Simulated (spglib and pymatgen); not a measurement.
# HfGaPd in P-62c

```cif
data_Ga6Hf6Pd6
_chemical_formula_sum 'Hf6 Ga6 Pd6'
_space_group_name_H-M_alt 'P-62c'
_space_group_IT_number 190
_space_group_name_Hall 'P -6c -2c'
_cell_length_a 7.14460
_cell_length_b 7.14460
_cell_length_c 6.90864
_cell_angle_alpha 90.000
_cell_angle_beta 90.000
_cell_angle_gamma 120.000
loop_
_atom_site_label
_atom_site_type_symbol
_atom_site_symmetry_multiplicity
_atom_site_Wyckoff_symbol
_atom_site_fract_x
_atom_site_fract_y
_atom_site_fract_z
_atom_site_occupancy
Hf1 Hf 6 h 0.40921 0.02172 0.25000 1
Ga1 Ga 6 g 0.26909 0.26909 0.00000 1
Pd1 Pd 4 f 0.33333 0.66667 0.03222 1
Pd2 Pd 2 b 0.00000 0.00000 0.25000 1
```

Q: Decompose the zone-centre vibrations into irreducible representations and say which are IR or Raman active.

A: Point group -6m2, 18 atoms in the primitive cell, 54 modes. Γ = 4A1' + 5A2' + 11E' + 4A1'' + 5A2'' + 7E''. Acoustic: E' + A2''. IR active: 10E' + 4A2''. Raman active: 4A1' + 10E' + 7E''. Silent: 5A2' + 4A1''. (Labels as in phonopy's character tables, standard setting.)

The structure is the DFT-relaxed one (GGA, GGA+U or r2SCAN) of Materials Project entry mp-20381. Worked out with spglib and pymatgen to 0.01 Å.
